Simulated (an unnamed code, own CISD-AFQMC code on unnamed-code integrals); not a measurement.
C3H4Si, SMILES `C#C[C][SiH3]` (lower triplet) (charge 0, multiplicity 3). This triplet lies 0.64 eV below the relaxed singlet at the level B3LYP/cc-pVTZ // PBE0-D3(BJ)/def2-TZVP (unnamed code).

Cartesian coordinates (Å):
SMILES: C#C[C][SiH3]
```xyz
8

C      2.6411    -0.5760     0.1410
C      1.4113    -0.3094     0.1110
C      0.1565    -0.0418     0.0781
Si    -1.6065     0.3487     0.0260
H      3.6824    -0.7925     0.1751
H     -1.8003     1.8113     0.2005
H     -2.3117    -0.3725     1.1167
H     -2.1728    -0.0679    -1.2827
```
Charge 0, spin multiplicity 3.

Frozen-core correlation energies in cc-pVDZ at a geometry from PBE0-D3(BJ)/def2-TZVP, on an HF energy of -404.75418 Ha (<S^2> = 2.35). Wave-function levels are from the unnamed code, the walk from an own CISD-AFQMC code on the unnamed code integrals (time step 0.005/Ha, trial state from CCSD amplitudes, largest double 0.06).

```tsv
level	correlation energy (mHa)
MP2	-399.8
CCSD	-466.7
CCSD(T)	-484.4
```

Problem. What correlation energy does phaseless AFQMC give, and where does it lie among these levels?

Solution. -488.0 ± 0.4 mHa (one standard error). AFQMC minus each level: MP2 -88.1 mHa, CCSD -21.3 mHa, CCSD(T) -3.6 mHa. The trial state is poor here (a large double or spin contamination), so the constraint can bias the walk beyond its error bar.
